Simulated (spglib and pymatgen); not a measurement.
```yaml
crystal:
  lattice:
    - [-1.94629, 1.94629, 5.13978]
    - [1.94629, -1.94629, 5.13978]
    - [1.94629, 1.94629, -5.13978]
  atoms:
    - { symbol: Pr, position: [0.00000, 0.00000, 0.00000] }
    - { symbol: B, position: [0.64604, 0.64604, 0.00000] }
    - { symbol: B, position: [0.35396, 0.35396, 0.00000] }
    - { symbol: Rh, position: [0.25000, 0.75000, 0.50000] }
    - { symbol: Rh, position: [0.75000, 0.25000, 0.50000] }
    - { symbol: C, position: [0.50000, 0.50000, 0.00000] }
```

Task: Compute the reciprocal basis b1, b2, b3 (a_i·b_j = 2π δ_ij).

Result: rows in 1/Å:
```
0.0000  1.6141  0.6112
1.6141  0.0000  0.6112
1.6141  1.6141  0.0000
```

Zone volume 3.185 Å⁻³.

Task: How many irreducible k-points remain of a Γ-centred 12×12×12 mesh, with time reversal?

Result: 163 of 1728.

Structure: Materials Project mp-568924, relaxed with DFT. By spglib and pymatgen, symprec 0.01 Å.
